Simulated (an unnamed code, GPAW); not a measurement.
# What relaxation does to the transmission of 10 junctions

A junction put together from bond lengths is quick to compute. How far is its transmission from that of the relaxed structure, and is geometry or basis the larger error?

Set-up. Relaxation with plane waves (unnamed code, PBE, force components under 0.03 eV/Å), lead ends held. Transmission: GPAW 26.7.0 in a basis of numerical atomic orbitals with PAW setups; lead and junction are solved self-consistently in repeated cells 9 Å or more across, their Hamiltonian and overlap matrices go into Green's functions with semi-infinite leads (ASE), and T is the Landauer transmission at zero bias, at the junction cell's Fermi level, for one spin or as the mean of both where a run is spin-polarised.

The runs side by side:

| junction | largest move (Å) | T as built, dzp | T relaxed, dzp | T relaxed, sz |
| --- | --- | --- | --- | --- |
| butadiene-1,4-dithiol between two Al chains | 1.43 | 0.261 | 0.0401 | 0.0397 |
| 1,3-diethynylbenzene between two Pd chains | 1.28 | 0.216 | 0.153 | 0.00848 |
| In chain with CO on top of one atom | 1.13 | 1.79 | 0.976 | 0.97 |
| propane-1,3-diamine between two Pd chains | 1.09 | 0.0604 | 0.0178 | 0.0162 |
| Pb chain with an H atom on top of one atom | 1.03 | 2.2 | 1.89 | 1.9 |
| Li chain with one Ag atom in line | 0.99 | 0.416 | 0.527 | 0.748 |
| ethene-1,2-dithiol between two Cu chains | 0.92 | 0.00134 | 0.485 | 0.89 |
| In chain with a Cu atom bridging one bond | 0.79 | 2.24 | 1.27 | 1.29 |
| Ag chain with two C atoms in line | 0.70 | 0.215 | 0.144 | 0.162 |
| Ag chain with a Zn atom bridging one bond | 0.55 | 0.0368 | 0.173 | 0.173 |

**Reading.** Relaxation raises T in 3 junctions, lowers it in 7 and leaves it within 5 % in 0. The largest change as a ratio is for ethene-1,2-dithiol between two Cu chains, from 0.00134 to 0.485. Moves over 0.6 Å, in 9 junctions, go beyond an adjustment of bond lengths: chain atoms buckled, a molecule turned or bonds were remade. In 8 of 10 cases the geometry matters more than the step from dzp to the minimal basis. The largest move doesn't predict the size of the change (r = −0.05).

What the numbers leave out: The cell length was held, so a junction may stay under tension or compression; one local minimum was found. An evenly spaced straight chain is an idealisation of an electrode: free chains dimerise or zigzag, and their density of states has sharper edges than a bulk metal's. No run was spin-polarised, so magnetic states weren't tested. Spin-orbit coupling is left out, which matters for the heavier atoms here. Junctions whose dzp lead is shut at the Fermi level or whose end layer misses the lead by over 0.25 eV were left out, as were moves over 1.5 Å.

Measured cost of this study's runs, whether or not they are used above, on shared hosts:

| program | run | level | formula | atoms | k-mesh | cutoff | basis | transverse mesh | hardware | runs | wall time |
| --- | --- | --- | --- | --- | --- | --- | --- | --- | --- | --- | --- |
| unnamed code | relaxation of atoms | PBE | Al7H2C2S; In13CO | 15 to 24 | 1×1×2 | 420 eV | – | – | 4 threads of Arm Neoverse V1 | 2 | 2 to 3.6 min each |
| unnamed code | relaxation of atoms | PBE | H2Pd8C5; H10Pd16C3N2; HPb13 | 14 to 31 | 1×1×2 | 420 eV | – | – | 4 threads of Arm Neoverse N1 | 3 | 4.2 to 24 min each |
| unnamed code | relaxation of atoms | PBE | Li12Ag | 13 | 1×1×2 | 420 eV | – | – | 4 threads of Intel Xeon Platinum 8559C (Emerald Rapids) | 1 | 34 s |
| unnamed code | relaxation of atoms | PBE | Cu6HCS | 18 | 1×1×3 | 420 eV | – | – | 4 threads of Intel Xeon Gold 6455B (Sapphire Rapids) | 1 | 2.8 min |
| unnamed code | relaxation of atoms | PBE | In12Cu | 13 | 1×1×2 | 420 eV | – | – | 4 threads of Intel Xeon Platinum 8259CL at 2.50GHz (Skylake/Cascade Lake) | 1 | 95 s |
| unnamed code | relaxation of atoms | PBE | Ag7C | 16 | 1×1×2 | 420 eV | – | – | 4 threads of AMD EPYC 9R45 (Zen 5) | 1 | 65 s |
| unnamed code | relaxation of atoms | PBE | ZnAg14 | 15 | 1×1×2 | 420 eV | – | – | 4 threads of Intel Xeon Platinum 8488C (Sapphire Rapids) | 1 | 84 s |
